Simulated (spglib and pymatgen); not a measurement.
Data:

```cif
data_Ce2MnN3
_chemical_formula_sum 'Ce2 Mn1 N3'
_space_group_name_H-M_alt 'P 1'
_space_group_IT_number 1
_cell_length_a 6.72339
_cell_length_b 6.72339
_cell_length_c 6.72339
_cell_angle_alpha 150.017
_cell_angle_beta 146.866
_cell_angle_gamma 45.286
loop_
_space_group_symop_operation_xyz
  'x, y, z'
loop_
_atom_site_label
_atom_site_type_symbol
_atom_site_fract_x
_atom_site_fract_y
_atom_site_fract_z
_atom_site_occupancy
Ce1 Ce 0.64613 0.64613 0.00000 1
Ce2 Ce 0.35387 0.35387 0.00000 1
Mn1 Mn 0.00000 0.00000 0.00000 1
N1 N 0.83734 0.83734 0.00000 1
N2 N 0.16266 0.16266 0.00000 1
N3 N 0.50000 0.00000 0.50000 1
```

Task: Find the space group, the conventional cell and the occupied Wyckoff positions.

Result: Orthorhombic, point group mmm, Pearson symbol oI12; the primitive cell holds 6 atoms. Sites, in one of the equivalent choices of origin:

Space group Immm (No. 71); a = 3.478 Å, b = 3.834 Å, c = 12.410 Å, α = β = γ = 90.00°

```
atom  site  symmetry       x       y       z
----  ----  --------  ------  ------  ------
Ce      4i       mm2  0.0000  0.0000  0.3539
Mn      2a       mmm  0.0000  0.0000  0.0000
N       4i       mm2  0.0000  0.0000  0.1627
N       2d       mmm  0.0000  0.5000  0.0000
```

The structure is the DFT-relaxed one (GGA, GGA+U or r2SCAN) of Materials Project entry mp-10068. (spglib and pymatgen; tolerance 0.01 Å.)
